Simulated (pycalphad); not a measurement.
All values are pycalphad results on the COST 507 light-alloy database (1999) (1 atm), not direct measurements. These are 1990s assessments: newer ones move some temperatures and phases. Kinetics are ignored, which matters at the lower temperatures.

Molar enthalpy of Ti-3.08Mn (at.%) in equilibrium (SER reference):

```csv
T (K),H (kJ/mol),phases
2150,79.00,LIQUID
2070,75.29,LIQUID
1990,71.59,LIQUID
1950,69.73,LIQUID
1910,67.88,LIQUID
1830,51.45,BCC_A2
1790,50.00,BCC_A2
1750,48.58,BCC_A2
1670,45.79,BCC_A2
1590,43.09,BCC_A2
1510,40.46,BCC_A2
1430,37.89,BCC_A2
1350,35.39,BCC_A2
1270,32.94,BCC_A2
1190,30.53,BCC_A2
1110,28.16,BCC_A2
1030,23.50,HCP_A3 + BCC_A2
950,19.98,HCP_A3 + BCC_A2
870,17.06,HCP_A3 + BCC_A2
790,13.75,HCP_A3 + ALPHA_TIMN
710,11.24,HCP_A3 + ALPHA_TIMN
630,8.82,HCP_A3 + ALPHA_TIMN
550,6.48,HCP_A3 + ALPHA_TIMN
```

Cooling from 1910 K to 1830 K, across the freezing range, releases 16.4 kJ/mol, or 342 J/g. The slope is 46 J/(mol K) in the liquid and 36 J/(mol K) just below the solidus, where it includes any heat of precipitation. Liquidus 1902 K, solidus 1852 K. Changes were sought between steps of 40 K, so a narrower field can be missed.

Database names, with the compositions (at.%) that they take in these runs: ALPHA_TIMN: Ti 50 Mn 50. BCC_A2 is bcc; HCP_A3 is hcp.
